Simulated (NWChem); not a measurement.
Species: CH$_{2}$Cl$_{2}$F$_{2}$Si; SMILES FC[Si](F)(Cl)Cl

```xyz
8

F     -0.9846    -2.4136    -0.0622
C     -1.3437    -1.1323    -0.3957
Si    -0.0757     0.1006     0.2317
F     -0.0280     0.0868     1.8410
Cl     1.7945    -0.3300    -0.4500
Cl    -0.6498     1.9687    -0.3658
H     -2.3307    -0.8929     0.0406
H     -1.4382    -1.0415    -1.4926
```
Atoms are numbered in this order, from 1.

Program: NWChem. Pople sets run with spherical d functions. All runs use the structure optimised with PBE0/def2-SVP. Level: M06-2X/6-31G* with SMD (1 M gas to 1 M solution), gas-phase geometry. Reactions with the solvent are ignored.

Q: Order these by “cavity-dispersion-structure term (kcal/mol)”, lowest first: N,N-dimethylformamide; water; n-hexane; dimethyl sulfoxide.

A: n-hexane (-1.7), N,N-dimethylformamide (-0.4), dimethyl sulfoxide (0.4), water (3.3)
